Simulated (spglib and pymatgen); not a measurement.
# PrNiGe2 in Cmcm

Space group Cmcm (No. 63); a = 4.2771 Å, b = 16.7345 Å, c = 4.2044 Å, α = β = γ = 90.00°

```json
[
 {"atom": "Pr", "site": "4c", "symmetry": "m2m", "x": "0.0000", "y": "0.1082", "z": "0.2500"},
 {"atom": "Ni", "site": "4c", "symmetry": "m2m", "x": "0.0000", "y": "0.3172", "z": "0.2500"},
 {"atom": "Ge", "site": "4c", "symmetry": "m2m", "x": "0.0000", "y": "0.2501", "z": "0.7500"},
 {"atom": "Ge", "site": "4c", "symmetry": "m2m", "x": "0.0000", "y": "0.4566", "z": "0.2500"}
]
```

**Question.** Generate every atomic position in the conventional cell.

**Answer.** 16 atoms, in fractional coordinates:

```tsv
atom	x	y	z
Pr	0.0000	0.1082	0.2500
Pr	0.0000	0.8918	0.7500
Pr	0.5000	0.3918	0.7500
Pr	0.5000	0.6082	0.2500
Ni	0.0000	0.3172	0.2500
Ni	0.0000	0.6828	0.7500
Ni	0.5000	0.1828	0.7500
Ni	0.5000	0.8172	0.2500
Ge	0.0000	0.2501	0.7500
Ge	0.0000	0.7499	0.2500
Ge	0.5000	0.2499	0.2500
Ge	0.5000	0.7501	0.7500
Ge	0.0000	0.4566	0.2500
Ge	0.0000	0.5434	0.7500
Ge	0.5000	0.0434	0.7500
Ge	0.5000	0.9566	0.2500
```

Coordinates from mp-975655 of the Materials Project (computed, not measured). By spglib and pymatgen, symprec 0.01 Å.
